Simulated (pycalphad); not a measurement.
All values are pycalphad results on the COST 507 light-alloy database (1999) (1 atm), not direct measurements. The database dates from 1999; later assessments differ in places, in temperatures and in the compounds included. Diffusion is slow at the low end, where real alloys seldom reach equilibrium.

**Question.** How does the equilibrium phase assembly of Ti-54.97Fe (at.%) change on cooling from 1877 °C to 227 °C?

**Answer.** 
```
T (°C)        phases above        phases below
------  ------------------  ------------------
1379.6              liquid  LAVES_C14 + liquid
1320.3  LAVES_C14 + liquid    FETI + LAVES_C14
```
Changes were sought between steps of 75 K, so a narrower field can be missed.

Database names, with the compositions (at.%) that they take in these runs: LAVES_C14: Fe 63-66 Ti 34-37; FETI: Ti 50 Fe 50.
